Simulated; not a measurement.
## 1/2<110> screw dislocation dipole in Si (shuffle set) (120 atoms): support functions against a reference

The cell holds 120 atoms: 120 Si. Cell: a = 33.258 Å, b = 18.911 Å, c = 3.840 Å, α = 95.8°, β = 90.0°, γ = 90.0°. It derives from Si (diamond-structure). diamond-structure Si (a = 5.431 A), x, y, z along [11-2], [111], [1-10], 5 x 2 x 1 periods; two opposite 1/2<110> screw dislocations along z, half a cell apart on one glide plane, laid by the isotropic elastic field summed over images, cell tilted by half the Burgers vector; minimised with a classical potential.

```yaml
method: Kohn-Sham DFT, PBE, PAW (set soft_2), plane waves (and 3 further levels or steps)
program: unnamed code
settings_of_one_run: cutoff 420 eV, 1×1×4 k-mesh, Gaussian occupations, smearing width 0.025 eV, threads 4, repeats 1×1×1, PAW set soft 2
cost: 12 runs, 36 min in all on 4 threads of Arm Neoverse V1, shared host (the runs of this entry)
notes: The program’s warnings: slots ram shed, structure snapped to symmetry and symmetry narrowed by mesh. 2 levels are partly filled, by over 2 % (on the run’s k-points): no clear gap opens at this level. Levels of broken or missing bonds inside a gap of the host would look the same. The host structure and its lattice constant were typed by rule, without a check against the phase diagram.
free_energy_per_atom: -635.7231 eV/atom
density: 2.329 g/cm³
pressure: 1.192 GPa
r_m_s_force_component: 0.09716 eV/Å
wall_time_of_the_11_dft_runs: 36 min
```

Against plane waves at 420 eV, the forces differ by 0.28 meV/Å (0.29 %) with support functions medium, and by 0.18 meV/Å in the closest run (support functions high). Differences between support functions and plane waves include what basis error the plane-wave run still has.

[Logs are printed without paths, hosts, clocks, repeated set-up lines and the standing remarks that a program may print on its own settings, such as how far it seeks lower states.]

[Hosts, paths, dates, database ids (printed as entryN), source tags and the programs' standing remarks are cut or masked in the printed files.]
